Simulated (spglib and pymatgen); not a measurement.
**Ho₄MgRh structure problem**

A powder of Ho4MgRh is cubic.

Simulated powder pattern, Cu Kα, λ = 1.54184 Å (kinematic, ideal powder, no thermal factors, no anomalous dispersion; the 18 strongest lines at most, above 1 %, up to 2θ = 90°):

| 2θ (°) | I/Imax (%) |
|---|---|
| 11.26 | 22 |
| 13.01 | 7.5 |
| 28.59 | 46 |
| 32.22 | 57 |
| 34.24 | 100 |
| 37.38 | 32 |
| 47.72 | 11 |
| 51.58 | 10 |
| 55.25 | 15 |
| 57.46 | 53 |
| 58.75 | 15 |
| 68.61 | 12 |
| 70.57 | 9.3 |
| 71.74 | 11 |
| 83.80 | 8.9 |
| 85.65 | 10 |
| 86.75 | 17 |
| 88.59 | 16 |

### Question
Assign Miller indices and find the cell.

### Answer
Centring F, a = b = c = 13.610 Å, α = β = γ = 90.00°. Lines: 11.26° (111), 13.01° (200), 28.59° (331), 32.22° (422), 34.24° (511)+(333), 37.38° (440), 47.72° (551)+(711), 51.58° (553)+(731), 55.25° (733), 57.46° (660)+(822), 58.75° (555)+(751), 68.61° (933)+(755), 70.57° (10 2 0)+(862), 71.74° (951)+(773), 83.80° (973)+(11 3 3), 85.65° (884)+(12 0 0), 86.75° (11 5 1)+(777), 88.59° (10 6 4)+(12 2 2). The structure behind the pattern has space group F-43m (No. 216); the lines alone need not fix it.

The structure is the DFT-relaxed one (GGA, GGA+U or r2SCAN) of Materials Project entry mp-1212304. (spglib and pymatgen; tolerance 0.01 Å.)
